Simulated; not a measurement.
Worked example: self-consistent single point of BP (R3m, 2 atoms in the cell) in the unnamed code.

Method of the run: PBE (plane waves, PAW; the unnamed code).

```yaml
crystal:
  lattice:
    - [0.00000, 2.28135, 2.28135]
    - [2.28135, 0.00000, 2.28135]
    - [2.28135, 2.28135, 0.00000]
  atoms:
    - { symbol: B, position: [0.00633, 0.00633, 0.00633] }
    - { symbol: P, position: [0.25000, 0.25000, 0.25000] }
```

Reference input (self-consistent single point, DFT, PBE, plane waves, default PAW files): basis.ecutwfc = 420 eV; kpoints.mp_grid.grid = 9 9 9; hamiltonian.xc = pbe; hamiltonian.pseudopotentials = {kind: paw} (the program's default PAW files); scf.occupations.method = fermi_dirac; scf.occupations.width = 0.05 eV. This run's input differs from it in these lines:

Input for the unnamed code:
```diff
@@ -12,3 +12,3 @@
 kpoints:
-  mp_grid: { grid: [9, 9, 9] }
+  mp_grid: { grid: [7, 7, 7] }
 hamiltonian:
```

Output, abridged:

```
SCF iter   1: F=—  HF=-912.415773 eV  |F-HF|=—  |Δ(HF+E_count)|=         —  Δρ=1.47e-3  dr2=4.68e-4  ethr=1.77e-3  ⟨swp⟩=6.1  Hψ=3241  notcnv=0
all-band conjugate gradients solve this SCF's bands
preconditioner: auto → none
SCF iter   2: F=—  HF=-912.415898 eV  |F-HF|=—  |Δ(HF+E_count)|=   1.25e-4  Δρ=8.86e-4  dr2=1.90e-4  ethr=5.85e-6  ⟨swp⟩=2.3  Hψ=879  notcnv=0
SCF iter   3: F=—  HF=-912.415858 eV  |F-HF|=—  |Δ(HF+E_count)|=   4.01e-5  Δρ=4.17e-4  dr2=2.07e-5  ethr=2.38e-6  ⟨swp⟩=2.1  Hψ=493  notcnv=0
SCF iter   4: F=—  HF=-912.415879 eV  |F-HF|=—  |Δ(HF+E_count)|=   2.05e-5  Δρ=1.46e-4  dr2=6.39e-6  ethr=2.59e-7  ⟨swp⟩=2.0  Hψ=525  notcnv=0
SCF iter   5: F=—  HF=-912.415877 eV  |F-HF|=—  |Δ(HF+E_count)|=   1.52e-6  Δρ=5.01e-5  dr2=7.64e-7  ethr=7.99e-8  ⟨swp⟩=1.9  Hψ=471  notcnv=0
SCF iter   6: F=-912.415877 eV  HF=-912.415877 eV  |F-HF|=5.24e-8  |Δ(HF+E_count)|=   1.99e-7  Δρ=1.54e-5  dr2=7.24e-8  ethr=1.25e-9  ⟨swp⟩=4.2  Hψ=2018  notcnv=0
SCF 1 converged in 6 iterations: F = -912.415877 eV  dr2 = 7.24e-8
Free energy (F): -912.415877 eV
Internal energy: -912.415876 eV  (E = F + TS)
E sigma→0 (E₀):  -912.415877 eV
Entropy (-TS):   -0.000001 eV (-0.000 meV/atom)
Fermi energy:    9.755208 eV
--- Forces (eV/Å), atoms counted from 1 ---
  atom   1  B     -0.58049054    -0.58049054    -0.58049054
  atom   2  P      0.58047076     0.58047076     0.58047076
--- Stress (GPa, compression-positive) ---
       -1.223654       1.452453       1.452453
        1.452453      -1.223654       1.452453
        1.452453       1.452453      -1.223654
  P = ⅓ Tr σ = -1.2237 GPa (-12.237 kbar)
  The stress holds the Pulay correction. Without it, at fixed plane waves, as pw.x and ABINIT print it: P = -1.3510 GPa
```

The run converged in 6 iterations. Against the reference run the free energy goes up by 2.6 meV/atom, the pressure moves little (-1.26 to -1.22 GPa), the largest force moves little (1.004 to 1.005 eV/Å) and the gap on the mesh goes from 1.040 to 1.024 eV.

The starting cell has typed, rounded lattice constants, without a prior relaxation at this level. Its lattice was rescaled by up to half a per cent. One atom was moved a little off its site on purpose. Forces in this geometry exceed 1 eV/Å. The unnamed code's pressure includes its estimate of the finite-basis (Pulay) stress.
